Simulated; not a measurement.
Bond stretch in B₂, triplet.

- ROHF/cc-pVTZ
- CASSCF(6,8)/cc-pVTZ
- MRCISD+Q = FIC MRCISD+Q on CASSCF(6,8)/cc-pVTZ, frozen core
- NEVPT2 = SC NEVPT2 on CASSCF(6,8)/cc-pVTZ, frozen core
- NEVPT4(SD) = FIC NEVPT4(SD) on CASSCF(6,8)/cc-pVTZ, frozen core
- UKS-CAM-B3LYP = unnamed code with unrestricted CAM-B3LYP/cc-pVTZ
- UKS-PBE0 = unrestricted PBE0/cc-pVTZ
- UKS-PBE = unrestricted PBE/cc-pVTZ run with an electronic-structure code
- FCI = full CI/cc-pVTZ, frozen core run with an electronic-structure code

All curves are set to zero at 1.61 Å and compared with full CI in the same basis at 1.61, 1.64, 1.70, 1.77 Å.

**Question.** Order the methods by the spread of their error (largest minus smallest) over these points.

**Answer.** MRCISD+Q has the smallest spread and ROHF the largest. In order (kcal/mol): MRCISD+Q 0.00, NEVPT4(SD) 0.03, NEVPT2 0.36, CASSCF(6,8) 0.77, UKS-PBE 1.00, UKS-CAM-B3LYP 2.42, UKS-PBE0 3.31, ROHF 7.88.

Errors against full CI at some of the points (kcal/mol):

```csv
method,1.77 Å
MRCISD+Q,0.0
NEVPT4(SD),0.0
NEVPT2,-0.4
"CASSCF(6,8)",-0.8
UKS-PBE,1.0
UKS-CAM-B3LYP,1.7
UKS-PBE0,3.3
ROHF,-7.9
```

The scan ran from 1.21 to 6.53 Å; beyond the distances shown full CI changes its symmetry label. The unrestricted solution behind UKS-CAM-B3LYP changes between 1.70 and 1.77 Å, which can leave a kink. The unrestricted determinant behind UKS-CAM-B3LYP is spin-contaminated at 1.21 to 1.70 Å (<S²> up to 2.9, against 2.00 for a pure triplet). The unrestricted determinant behind UKS-PBE0 is spin-contaminated at 1.21 to 1.77 Å (<S²> up to 2.9, against 2.00 for a pure triplet). The unrestricted determinant behind UKS-PBE is spin-contaminated at 1.21 to 1.77 Å (<S²> up to 2.8, against 2.00 for a pure triplet). Also computed but left out beside FCI, since their determinant holds another spin at the minimum (<S²> over 0.7 above the pure value): UHF, UMP2, UCCSD, UCCSD(T), UHF/STO-3G.
